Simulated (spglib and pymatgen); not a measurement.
**Pr2Fe17C3 in R-3m**

Space group R-3m, hexagonal axes (No. 166); a = 8.7881 Å, b = 8.7881 Å, c = 12.4841 Å, α = 90.00°, β = 90.00°, γ = 120.00°

```csv
atom,site,symmetry,x,y,z
Pr,6c,3m,0.0000,0.0000,0.3450
Fe,9d,.2/m,0.5000,0.5000,0.5000
Fe,18f,.2,0.0000,0.2842,0.0000
Fe,18h,.m,0.1607,0.3215,0.1802
Fe,6c,3m,0.0000,0.0000,0.0945
C,9e,.2/m,0.0000,0.5000,0.0000
```

Problem. Decompose the zone-centre vibrations into irreducible representations and say which are IR or Raman active.

Solution. Point group -3m, 22 atoms in the primitive cell, 66 modes. Γ = 5A1g + 3A2g + 8Eg + 4A1u + 10A2u + 14Eu. Acoustic: A2u + Eu. IR active: 9A2u + 13Eu. Raman active: 5A1g + 8Eg. Silent: 3A2g + 4A1u. (Labels as in phonopy's character tables, standard setting.)

Structure: Materials Project mp-978091, relaxed with DFT. By spglib and pymatgen, symprec 0.01 Å.
